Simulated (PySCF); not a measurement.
AlH₂, SMILES [AlH2], multiplicity 2.

Geometry optimised at ωB97X-D3(BJ)/def2-TZVPD. The multiplicity is an assumed one; other spin states were not compared. The isomer is the one that the SMILES or the coordinates give; other isomers of the formula were not compared.

These are ωB97X-D3(BJ)/def2-TZVPD (PySCF) values and carry that method's errors.

Frequencies are harmonic and unscaled.

Computed normal modes with their intensities:
| mode | ν (cm⁻¹) | IR (km/mol) | moving atoms (share of kinetic energy) |
|---|---|---|---|
| 1 | 778 | 217.2 | H 95 % |
| 2 | 1853 | 103.0 | H 98 % |
| 3 | 1885 | 349.2 | H 95 % |
